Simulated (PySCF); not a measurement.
Gas-phase reaction: 2 AlF₃.NH₃ + AlH₃ → 3 AlH + 6 HF + N₂

Computed with PySCF and rigid-rotor harmonic-oscillator thermochemistry at 1 bar. † marks an energy on the PBE0/def2-TZVP geometry and frequencies; other levels use their own. All species are closed-shell singlets. B3LYP is the form with VWN-RPA correlation. Adducts (AlF₃.NH₃) have no counterpoise correction, and HF, PBE, BLYP, B3LYP and PBE0 lack dispersion. AlF₃.NH₃, AlH₃: computed as isolated molecules; such fragments, hydroxides, amides, oligomers or adducts are transient or little studied in the gas. The harmonic model lacks anharmonicity and excited electronic states, which grow with temperature; levels with a mode under 35 cm⁻¹ are left out. Soft modes under 120 cm⁻¹ make the harmonic entropy rough for AlF₃.NH₃. Warning, point group unlike the PBE0 one: AlF₃.NH₃ (PBE/def2-SVP).

ΔH° and ΔS° at 298 K: B3LYP/def2-TZVP† 1801 kJ, 887 J/K; BLYP/def2-TZVP† 1729 kJ, 887 J/K; HF/def2-TZVP† 1772 kJ, 887 J/K; PBE/def2-SVP 1897 kJ, 916 J/K; PBE/def2-TZVP† 1784 kJ, 887 J/K.

**Question.** With the heat capacities included, give log10 K (1 bar) at 500, 600, 800, 1000, 1200 K from B3LYP/def2-TZVP†, BLYP/def2-TZVP†, HF/def2-TZVP†, PBE/def2-SVP, PBE/def2-TZVP†.

**Answer.** 
```tsv
T (K)	B3LYP/def2-TZVP†	BLYP/def2-TZVP†	HF/def2-TZVP†	PBE/def2-SVP	PBE/def2-TZVP†
500	-141.6	-134.1	-138.6	-150.2	-139.9
600	-110.2	-103.9	-107.7	-117.1	-108.8
800	-71.0	-66.3	-69.1	-75.8	-69.9
1000	-47.6	-43.8	-46.1	-51.2	-46.7
1200	-32.1	-28.9	-30.8	-34.9	-31.4
```
